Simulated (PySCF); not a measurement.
AlF, SMILES [F][Al] (connectivity only; charge and spin as stated), neutral, multiplicity 1. The structure is a stationary point at PBE0-D3(BJ)/def2-TZVPD.

PySCF with TDA-B3LYP/def2-TZVPD puts the lowest singlet excitations at 5.70, 5.70, 6.68, 7.06, 7.77, 7.77 eV.

Problem. What are the lowest excitation roots from ADC(3)/aug-cc-pVDZ (PySCF 2.14.0)? (The exact figures need the calculation; the answer reports its results.)

Solution. 5.32, 5.32, 6.62, 7.13, 7.81, 7.81 eV. S1 differs by -0.38 eV (second minus first; roots are paired by order, and the bases may differ).
